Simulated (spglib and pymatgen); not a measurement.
Total pair distribution g(r) of the ideal crystal, all pairs weighted alike, broadened by a Gaussian of σ = 0.08 Å:

(r (Å), g(r)): (1.8, 0.00); (1.9, 0.02); (2.0, 0.38); (2.1, 2.05); (2.2, 2.31); (2.3, 0.55); (2.4, 0.03); (2.5, 0.06); (2.6, 0.68); (2.7, 2.38); (2.8, 3.00); (2.9, 1.65); (3.0, 1.06); (3.1, 0.49); (3.2, 0.16); (3.3, 0.71); (3.4, 1.75); (3.5, 1.78); (3.6, 1.33); (3.7, 0.90); (3.8, 0.44); (3.9, 0.35); (4.0, 0.66); (4.1, 0.75); (4.2, 0.91); (4.3, 1.40); (4.4, 1.11); (4.5, 0.67); (4.6, 0.58); (4.7, 1.32); (4.8, 1.87); (4.9, 1.86); (5.0, 1.37); (5.1, 0.71); (5.2, 0.25); (5.3, 0.09); (5.4, 0.30); (5.5, 0.72); (5.6, 0.85); (5.7, 0.97); (5.8, 1.30); (5.9, 1.44); (6.0, 1.16)

Q: To which candidate does the pair distribution belong?
A) Cs2Ni3S4, Fmmm (No. 69), a = 5.9751 Å, b = 10.1338 Å, c = 14.6924 Å, α = β = γ = 90.00°
B) Ti2NiS4, C2/m (No. 12), a = 12.7523 Å, b = 3.4106 Å, c = 5.8986 Å, α = γ = 90.00°, β = 117.44°
C) Ni3(BiS)2, C2/m (No. 12), a = 11.1034 Å, b = 8.0480 Å, c = 7.9353 Å, α = γ = 90.00°, β = 133.84°
D) TlBiS2, R-3m, hexagonal axes (No. 166), a = b = 4.1230 Å, c = 22.2220 Å, α = β = 90.00°, γ = 120.00°

A: C, Ni3(BiS)2, C2/m (No. 12), a = 11.1034 Å, b = 8.0480 Å, c = 7.9353 Å, α = γ = 90.00°, β = 133.84°

Other candidates: Cs2Ni3S4, DFT-relaxed, Materials Project mp-1080141; Ti2NiS4, DFT-relaxed, Materials Project mp-1025263; TlBiS2, DFT-relaxed, Materials Project mp-554310.

The structure is the DFT-relaxed one (GGA, GGA+U or r2SCAN) of Materials Project entry mp-553994. By spglib and pymatgen, symprec 0.01 Å.
